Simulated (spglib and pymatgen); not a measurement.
# ErAgSn: one structure

A powder of ErAgSn is hexagonal.

Simulated powder pattern, Co Kα, λ = 1.79026 Å (kinematic, ideal powder, no thermal factors, no anomalous dispersion; the 18 strongest lines at most, above 1 %, up to 2θ = 90°):

| 2θ (°) | I/Imax (%) |
|---|---|
| 32.81 | 12 |
| 36.89 | 69 |
| 40.55 | 100 |
| 43.87 | 37 |
| 47.35 | 29 |
| 50.13 | 15 |
| 50.19 | 15 |
| 58.57 | 6.4 |
| 61.21 | 9.7 |
| 66.36 | 17 |
| 66.52 | 22 |
| 71.42 | 10 |
| 78.52 | 5.6 |
| 80.69 | 19 |
| 80.84 | 9.2 |
| 81.09 | 7.6 |
| 83.40 | 13 |
| 85.30 | 7.9 |

Q: What lattice and cell parameters give these lines?

A: Centring P, a = 7.3199 Å, b = 7.3199 Å, c = 4.4587 Å, α = 90.00°, β = 90.00°, γ = 120.00°. Lines: 32.81° (2 0 -2 0), 36.89° (1 1 -2 1), 40.55° (2 0 -2 1), 43.87° (2 1 -3 0), 47.35° (0002), 50.13° (3 0 -3 0), 50.19° (2 1 -3 1), 58.57° (2 2 -4 0), 61.21° (3 1 -4 0), 66.36° (3 1 -4 1), 66.52° (2 1 -3 2), 71.42° (3 0 -3 2), 78.52° (2 2 -4 2), 80.69° (3 2 -5 1), 80.84° (3 1 -4 2), 81.09° (1 1 -2 3), 83.40° (2 0 -2 3), 85.30° (4 1 -5 1). The structure behind the pattern has space group P-62m (No. 189); the lines alone need not fix it.

The structure is the DFT-relaxed one (GGA, GGA+U or r2SCAN) of Materials Project entry mp-13265. Analysis: spglib and pymatgen, 0.01 Å.
